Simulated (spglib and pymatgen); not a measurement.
## NdAsRuO in P4/nmm

Space group P4/nmm, origin choice 1 (No. 129); a = b = 4.135 Å, c = 8.325 Å, α = β = γ = 90.00°

```csv
atom,site,symmetry,x,y,z
Nd,2c,4mm,0.5000,0.0000,0.3631
As,2c,4mm,0.0000,0.5000,0.1561
Ru,2a,-4m2,0.0000,0.0000,0.0000
O,2b,-4m2,0.5000,0.5000,0.5000
```

Question: Decompose the zone-centre vibrations into irreducible representations and say which are IR or Raman active.

Answer: Point group 4/mmm, 8 atoms in the primitive cell, 24 modes. Γ = 2A1g + 2B1g + 4Eg + 4A2u + 4Eu. Acoustic: A2u + Eu. IR active: 3A2u + 3Eu. Raman active: 2A1g + 2B1g + 4Eg. Silent: none. (Labels as in phonopy's character tables, standard setting.)

Coordinates from mp-1080453 of the Materials Project (computed, not measured). By spglib and pymatgen, symprec 0.01 Å.
